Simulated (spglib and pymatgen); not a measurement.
Mg(B6C)2 in Imma

Space group Imma (No. 74); a = 5.604 Å, b = 9.807 Å, c = 7.918 Å, α = β = γ = 90.00°

```tsv
atom	site	symmetry	x	y	z
Mg	4e	mm2	0.0000	0.2500	0.6372
B	16j	1	0.2604	0.0850	0.0520
B	8h	m..	0.0000	0.0937	0.1814
B	16j	1	0.1615	0.5640	0.1605
B	8h	m..	0.0000	0.6671	0.0207
C	8h	m..	0.0000	0.1619	0.3709
```

### Question
Decompose the zone-centre vibrations into irreducible representations and say which are IR or Raman active.

### Answer
Point group mmm, 30 atoms in the primitive cell, 90 modes. Γ = 13Ag + 9B1g + 10B2g + 13B3g + 9Au + 13B1u + 13B2u + 10B3u. Acoustic: B1u + B2u + B3u. IR active: 12B1u + 12B2u + 9B3u. Raman active: 13Ag + 9B1g + 10B2g + 13B3g. Silent: 9Au. (Labels as in phonopy's character tables, standard setting.)

### Question
Which tensor components does the point group allow?

### Answer
```
Property                                                                               Result
------------------------  -------------------------------------------------------------------
Point group                                                                               mmm
Centre of inversion                                                                       yes
Chiral (Sohncke) group                                                                     no
Spontaneous polarisation                                                            forbidden
Dielectric tensor                                       3 independent; non-zero ε11, ε22, ε33
Piezoelectric tensor                                                                 all zero
Elastic tensor            9 independent; non-zero C11, C12, C13, C22, C23, C33, C44, C55, C66
```

(Cartesian frame: a along x, b in the xy plane; Voigt indices.)

The structure is the DFT-relaxed one (GGA, GGA+U or r2SCAN) of Materials Project entry mp-568803. By spglib and pymatgen, symprec 0.01 Å.
